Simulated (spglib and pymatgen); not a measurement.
Pr: a form to analyse

```yaml
crystal:
  lattice:
    - [3.21142, -1.85598, 0.00000]
    - [3.21142, 1.85598, 0.00000]
    - [-2.14682, 0.00000, 6.04598]
  atoms:
    - { symbol: Pr, position: [0.74196, 0.74196, 0.75032] }
    - { symbol: Pr, position: [0.25804, 0.25804, 0.24968] }
```

Q: Write the same structure as an XYZ file.

A: 
```xyz
2
Lattice="3.2114 -1.8560 0.0000 3.2114 1.8560 0.0000 -2.1468 0.0000 6.0460" Properties=species:S:1:pos:R:3 pbc="T T T"
Pr     3.1547     0.0000     4.5364
Pr     1.1213     0.0000     1.5096
```

The structure is the DFT-relaxed one (GGA, GGA+U or r2SCAN) of Materials Project entry mp-1059528. Worked out with spglib and pymatgen to 0.01 Å.
